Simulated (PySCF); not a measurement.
**Computed properties of disilene (H4Si2), SMILES [SiH2]=[SiH2]**

disilene (H₄Si₂), SMILES [SiH2]=[SiH2]. The structure is a stationary point at TPSSh-D3(BJ)/def2-TZVP. The values are those of a single conformer. All values are computed for the isolated molecule unless a solvent is named; none is compared with measurement here.

**Structure.** The optimised structure has C2h symmetry. All 12 harmonic modes at TPSSh-D3(BJ)/def2-TZVP (PySCF) are real, so it is a minimum.

**Vibrations.** The strongest infrared lines (harmonic, unscaled, degenerate partners summed) lie at 910 cm⁻¹ (161 km/mol, H 95 %), 2283 cm⁻¹ (113 km/mol, H 95 %), 2253 cm⁻¹ (91 km/mol, H 98 %). The softest mode is at 259 cm⁻¹ and the zero-point energy is 19.6 kcal/mol.

**Electronic structure.** B3LYP/def2-TZVPD (PySCF) places the frontier levels at -5.92 and -2.24 eV, a gap of 3.68 eV, and gives a dipole moment of 0.00 D and a mean polarisability of 75.1 bohr³.

**Excitations.** TDDFT-PBE0/def2-TZVPD (PySCF) has S1 at 3.87 eV (320 nm, f = 0.281, bright); the most intense of the 10 singlets computed lies at 6.01 eV (f = 0.35). T1 (TDA) is at 1.60 eV. No vertical singlet excitation falls in the visible range (under 3.1 eV).

**NMR.** GIAO shifts at PBE0/pcSseg-2 (PySCF) (non-relativistic, atoms alike by connectivity averaged): ¹H at 5.6 ppm against TMS; ²⁹Si at 85.7 ppm against TMS.
